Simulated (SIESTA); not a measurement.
A self-consistent single point of ScAu2 (P1, 3 atoms in the cell) with SIESTA

Computed with SIESTA with LDA PW92, numerical atomic orbitals DZP, PseudoDojo LDA standard norm-conserving potentials (rewritten from UPF to PSML).

Input as run:

```
# files in the folder: Sc.psml Au.psml (PseudoDojo LDA standard)
SystemName  ScAu2
SystemLabel scau2

NumberOfAtoms                3
NumberOfSpecies              2
%block ChemicalSpeciesLabel
  1 21 Sc
  2 79 Au
%endblock ChemicalSpeciesLabel
LatticeConstant              1.0 Bohr
%block LatticeVectors
    -3.348774217    3.348774217    8.293072547
     3.348774217   -3.348774217    8.293072547
     3.348774217    3.348774217   -8.293072547
%endblock LatticeVectors
AtomicCoordinatesFormat      ScaledCartesian
%block AtomicCoordinatesAndAtomicSpecies
     0.023495000    0.013375004    0.013749914  1
     0.009142154   -0.015190040   10.944334667  2
    -0.032633805    0.001811687    5.628052218  2
%endblock AtomicCoordinatesAndAtomicSpecies

XC.functional                LDA
XC.authors                   PW92
PAO.BasisSize                DZP
PAO.EnergyShift              0.01 Ry
MeshCutoff                   400 Ry
%block kgrid.MonkhorstPack
    6   0   0  0.0
    0   6   0  0.0
    0   0   7  0.0
%endblock kgrid.MonkhorstPack
OccupationFunction           FD
ElectronicTemperature        1160.45 K

MaxSCFIterations             150
SCF.Mixer.Method             Pulay
SCF.Mixer.Weight             0.25
SCF.Mixer.History            6
SCF.DM.Tolerance             1.0E-05
Diag.ParallelOverK           true
WriteForces                  true
```

Output, abridged:

```
reinit: Reading from file input.fdf

reinit: System Name: ScAu2
reinit: System Label: scau2

coor:   Atomic-coordinates input format  =     Cartesian coordinates
coor:                                          (in units of alat)

siesta: Atomic coordinates (Bohr) and species
siesta:      0.02349   0.01338   0.01375  1        1
siesta:      0.00914  -0.01519  10.94433  2        2
siesta:     -0.03263   0.00181   5.62805  2        3

siesta: System type = bulk

initatomlists: Number of atoms, orbitals, and projectors:      3    57    68

siesta: ******************** Simulation parameters ****************************
redata: Spin configuration                          = none
redata: Time-Reversal Symmetry                      = T
redata: Number of Atomic Species                    =        2
redata: Mesh Cutoff                                 =   400.0000 Ry
redata: Net charge of the system                    =     0.0000 |e|
redata: Min. number of SCF Iter                     =        0
redata: Max. number of SCF Iter                     =      150
redata: SCF convergence failure will abort job
redata: SCF mix quantity                            = Hamiltonian
redata: Mix DM or H after convergence               =   F
redata: Recompute H after scf cycle                 =   F
redata: Mix DM in first SCF step                    =   T
redata: No kicks to SCF
redata: DM Mixing Weight for Kicks                  =     0.5000
redata: Require Harris convergence for SCF          =   F
redata: Harris energy tolerance for SCF             =     0.000100 eV
redata: Require DM convergence for SCF              =   T
redata: DM tolerance for SCF                        =     0.000010
redata: Require EDM convergence for SCF             =   F
redata: EDM tolerance for SCF                       =     0.001000 eV
redata: Require H convergence for SCF               =   T
redata: Hamiltonian tolerance for SCF               =     0.001000 eV
redata: Require (free) Energy convergence for SCF   =   F
redata: (free) Energy tolerance for SCF             =     0.000100 eV
redata: Using DFT-D3 dispersion                     =   F
redata: Using Saved Data (generic)                  =   F
redata: Method of Calculation                       = Diagonalization
redata: Electronic Temperature                      =  1160.4500 K
redata: Number of TDED substeps                     =        3
redata: Dynamics option                             = Single-point calculation
redata: Save all siesta data in one NC              =   F
redata: ***********************************************************************

%block SCF.Mixers
  Pulay
%endblock SCF.Mixers

%block SCF.Mixer.Pulay
  # Mixing method
  method pulay
  variant stable

  # Mixing options
  weight 0.2500
  weight.linear 0.2500
  history 6
%endblock SCF.Mixer.Pulay

DM_history_depth set to one: no extrapolation allowed by default for geometry relaxation
Size of DM history Fstack: 1
Total number of electrons:    49.000000
Total ionic charge:    49.000000

* ProcessorY, Blocksize:    1  58

* Orbital distribution balance (max,min):    57    57

k-point displ. along   1 input, could be:     0.00    0.50
k-point displ. along   2 input, could be:     0.00    0.50
 Kpoints in:          144 . Kpoints trimmed:          132

siesta: k-grid: Number of k-points = 132
siesta: k-points from Monkhorst-Pack grid
siesta: k-cutoff (effective) =    11.759 Ang
siesta: k-point supercell and displacements
siesta: k-grid:     6     0     0      0.000
siesta: k-grid:     0     6     0      0.000
siesta: k-grid:     0     0     7      0.000

diag: Algorithm                                     = D&C
diag: Parallel over k                               =   F
diag: Use parallel 2D distribution                  =   F
diag: Parallel block-size                           = 58
diag: Parallel distribution                         =     1 x     1
diag: Used triangular part                          = Lower
diag: Absolute tolerance                            =  0.100E-15
diag: Orthogonalization factor                      =  0.100E-05
diag: Memory factor                                 =  1.0000

superc: Internal auxiliary supercell:     7 x     7 x     9  =     441
superc: Number of atoms, orbitals, and projectors:   1323  25137  29988

                        Single-point calculation

superc: Internal auxiliary supercell:     7 x     7 x     9  =     441
superc: Number of atoms, orbitals, and projectors:   1323  25137  29988

outcell: Unit cell vectors (Ang):
       -1.772095    1.772095    4.388505
        1.772095   -1.772095    4.388505
        1.772095    1.772095   -4.388505

outcell: Cell vector modules (Ang)   :    5.053674    5.053674    5.053674
outcell: Cell angles (23,13,12) (deg):    138.9453    138.9453     59.4583
outcell: Cell volume (Ang**3)        :     55.1253
new_DM -- step:     1
Initializing Density Matrix...

Attempting to read DM from file... Failed...
DM filled with atomic data:

InitMesh: MESH = 50 x 50 x 40 = 100000
InitMesh: Mesh cutoff (required, used) =   400.000   402.769 Ry

stepf: Fermi-Dirac step function

        iscf     Eharris(eV)        E_KS(eV)     FreeEng(eV)     dDmax    Ef(eV) dHmax(eV)
   scf:    1    -9196.584418    -9300.191090    -9300.269712  0.931504 -1.866182 26.457520
   scf:    2    -9334.046806    -9342.519529    -9342.543811  0.915253 -2.379492 11.385728
   scf:    3    -9346.627609    -9344.890298    -9344.915743  0.501464 -2.566223  5.836283
   scf:    4    -9342.855932    -9344.928453    -9344.964231  0.657956 -3.183498  4.299503
   scf:    5    -9345.355459    -9345.661031    -9345.689478  0.333345 -2.890168  1.517894
   scf:    6    -9345.621581    -9345.706762    -9345.737631  0.152284 -3.057549  0.943020
   scf:    7    -9345.727456    -9345.718020    -9345.748432  0.019813 -3.028603  0.653501
   scf:    8    -9345.737986    -9345.733289    -9345.763034  0.038181 -2.994031  0.017641
   scf:    9    -9345.733337    -9345.733325    -9345.763030  0.002284 -2.991149  0.019292
   scf:   10    -9345.733297    -9345.733317    -9345.763042  0.001301 -2.992499  0.001672
   scf:   11    -9345.733320    -9345.733318    -9345.763043  0.000098 -2.992425  0.000022
   scf:   12    -9345.733318    -9345.733318    -9345.763043  0.000003 -2.992424  0.000028

SCF Convergence by DM+H criterion
max |DM_out - DM_in|         :     0.0000028837
max |H_out - H_in|      (eV) :     0.0000277178
SCF cycle converged after 12 iterations

Using DM_out to compute the final energy and forces

siesta: E_KS(eV) =            -9345.7333

siesta: E_KS - E_eggbox =     -9345.7333

siesta: Atomic forces (eV/Ang):
     1   -0.093093   -0.053294   -0.059915
     2   -0.014778    0.053013    0.465886
     3    0.112253    0.003534   -0.400962
   Tot    0.004382    0.003252    0.005010
   Max    0.465886
   Res    0.213062    sqrt( Sum f_i^2 / 3N )
   Max    0.465886    constrained

Stress tensor Voigt[x,y,z,yz,xz,xy] (kbar):      117.80      117.57      110.71       -0.52       -0.24        0.48
(Free)E + p*V (eV/cell)    -9349.7322
Target enthalpy (eV/cell)    -9345.7630

siesta: Program's energy decomposition (eV):
siesta: Ebs     =     -1642.543489
siesta: Eions   =     12159.749954
siesta: Ena     =      1323.196958
siesta: Ekin    =      2779.916679
siesta: Enl     =       181.637958
siesta: Eso     =         0.000000
siesta: Edftu   =         0.000000
siesta: DEna    =       108.805895
siesta: DUscf   =         4.575505
siesta: DUext   =         0.000000
siesta: Ex      =     -1454.271947
siesta: Ec      =      -129.844414
siesta: Exc     =     -1584.116360
siesta: Eharris =     -9345.733318
siesta: Etot    =     -9345.733318
siesta: FreeEng =     -9345.763043

siesta: Atomic forces (eV/Ang):
siesta:      1   -0.093093   -0.053294   -0.059915
siesta:      2   -0.014778    0.053013    0.465886
siesta:      3    0.112253    0.003534   -0.400962
siesta: ----------------------------------------
siesta:    Tot    0.004382    0.003252    0.005010

siesta: Stress tensor (static) (eV/Ang**3):
siesta:     0.073525    0.000298   -0.000148
siesta:     0.000298    0.073383   -0.000327
siesta:    -0.000148   -0.000327    0.069103

siesta: Cell volume =         55.125252 Ang**3

siesta: Pressure (static):
siesta:                Solid            Molecule  Units
siesta:          -0.00078422         -0.00088201  Ry/Bohr**3
siesta:          -0.07200341         -0.08098270  eV/Ang**3
siesta:        -115.36217876       -129.74859397  kBar
```

The run converged in 12 iterations.

The starting cell comes from a database of computed structures (which also holds hypothetical and non-ambient phases and stackings), without a prior relaxation at this level. Its atoms were displaced at random from the sites of space group no. 139. Values carry the incompleteness of an atom-centred basis. With a pressure of about -12 GPa the cell is away from its equilibrium volume at this level.
